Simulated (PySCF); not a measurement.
Gas-phase reaction: 4 CHF ⇌ F + C3H4 (allene) + CF3

Method: PySCF energies plus ideal-gas RRHO corrections (1 bar). † marks an energy on the PBE0/def2-TZVP geometry and frequencies; other levels use their own. MP2 freezes the core. Open shells (unrestricted): F (multiplicity 2), CF3 (multiplicity 2); the rest are closed-shell singlets. Spin-orbit splitting is ignored; it lowers the true energy and changes the entropy of F. CHF: computed as isolated molecules; such fragments, hydroxides, amides, oligomers or adducts are transient or little studied in the gas. MP2 isn't extrapolated to the basis-set limit.

PBE/def2-TZVP† gives ΔH°(298 K) = -837 kJ.

Q: What do PBE/def2-SVP, MP2/def2-TZVPP†, HF/def2-TZVP† give?

A: PBE/def2-SVP: -863 kJ; MP2/def2-TZVPP†: -849 kJ; HF/def2-TZVP†: -833 kJ. For scale, ΔH°(298 K) is -837 kJ at this level, -775 kJ at ωB97M-V/def2-TZVP†, and runs from -904 to -762 kJ over the 20 levels computed.
